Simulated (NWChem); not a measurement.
Molecule: C3H6OSi; SMILES C1=C[SiH2]CO1

```xyz
11

C      0.8198     1.1918     0.0000
C      1.3516    -0.0468     0.0000
Si    -0.0443    -1.2565     0.0000
C     -1.3075     0.1989     0.0000
O     -0.5148     1.4226     0.0000
H      1.3735     2.1286     0.0000
H      2.4263    -0.1811     0.0000
H     -0.1723    -2.1353     1.1973
H     -0.1723    -2.1353    -1.1973
H     -1.9501     0.2346     0.8854
H     -1.9501     0.2346    -0.8854
```
Atoms are numbered in this order, from 1.

All runs: NWChem. Medium grid unless said otherwise, to which SCAN and Minnesota functionals are sensitive. Coordinates come from a B3LYP/6-31G* (spherical d) optimisation.

Problem. Order these by “orbital gap (eV)”, lowest first: M06-2X/def2-SVP; r2SCAN/def2-SVP; TPSSh/def2-SVP; B3LYP/def2-SVP.

Solution. r2SCAN/def2-SVP (5.18), TPSSh/def2-SVP (5.81), B3LYP/def2-SVP (6.49), M06-2X/def2-SVP (9.08)
